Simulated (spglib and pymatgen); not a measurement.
## Hf$_{5}$ZnSb$_{3}$ structure problem

The cell below is in an arbitrary setting: basis, origin, orientation and order of atoms are not standard.

```xyz
18
Lattice="-8.5511 0.0000 0.0000 -4.2756 7.4055 0.0000 -4.2756 -7.4055 -5.7402" Properties=species:S:1:pos:R:3 pbc="T T T"
Hf   -13.9804    -1.9386    -5.6166
Hf    -6.5742     0.0444    -2.7465
Hf   -10.5458     0.0444    -5.6166
Hf   -11.6907     2.0273    -2.7465
Hf    -3.1396    -1.9386    -2.7465
Hf    -8.5599    -2.4241    -4.1815
Hf   -12.8355     4.9814    -1.3114
Hf    -4.2844    -4.8927    -4.1815
Hf    -9.7049    -5.3782    -5.6166
Hf    -8.5599     2.5128    -1.3114
Sb    -6.9067    -4.4975    -5.6166
Sb   -11.1822    -2.8193    -5.6166
Sb    -5.9377    -2.8193    -2.7465
Sb    -5.9377     2.9080    -2.7465
Sb    -9.5289     0.0444    -2.7465
Sb   -16.1422     0.0444    -5.6166
Zn    -4.2844     0.0444    -1.3114
Zn   -12.8356     0.0444    -4.1815
```

Question: What is the symmetry of this crystal? Give space group, standard cell and sites.

Answer: Hexagonal, point group 6/mmm, Pearson symbol hP18; the primitive cell holds 18 atoms. Sites, in one of the equivalent choices of origin:

Space group P6₃/mcm (No. 193); a = b = 8.5511 Å, c = 5.7402 Å, α = β = 90.00°, γ = 120.00°

| atom | site | symmetry | x | y | z |
|---|---|---|---|---|---|
| Hf | 6g | m2m | 0.2678 | 0.2678 | 0.7500 |
| Hf | 4d | 3.2 | 0.3333 | 0.6667 | 0.0000 |
| Zn | 2b | -3.m | 0.0000 | 0.0000 | 0.0000 |
| Sb | 6g | m2m | 0.3867 | 0.3867 | 0.2500 |

Structure: Materials Project mp-9952, relaxed with DFT. Analysis: spglib and pymatgen, 0.01 Å.
